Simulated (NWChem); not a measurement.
```json
[
 {"": "A", "SMILES": "C[SiH](O)F", "formula": "CH5FOSi", "geometry optimised at": "PBE0/def2-SVP"},
 {"": "B", "SMILES": "S[Se]SC", "formula": "CH4S2Se", "geometry optimised at": "PBE0/def2-SVP"},
 {"": "C", "SMILES": "C[S][Cd][SH]", "formula": "CH4CdS2", "geometry optimised at": "PBE0/def2-SVP"},
 {"": "D", "SMILES": "C[SiH2]O", "formula": "CH6OSi", "geometry optimised at": "PBE0/def2-SVP"}
]
```

Problem. Rank by static isotropic polarisability, lowest first, as NWChem gives it at CAM-B3LYP/def2-SVPD; def2 core potentials past Kr. Flexible species stand in one conformer each, which need not be the lowest.

Solution. A (41.9 bohr³), D (44.8 bohr³), B (87.3 bohr³), C (91.6 bohr³)
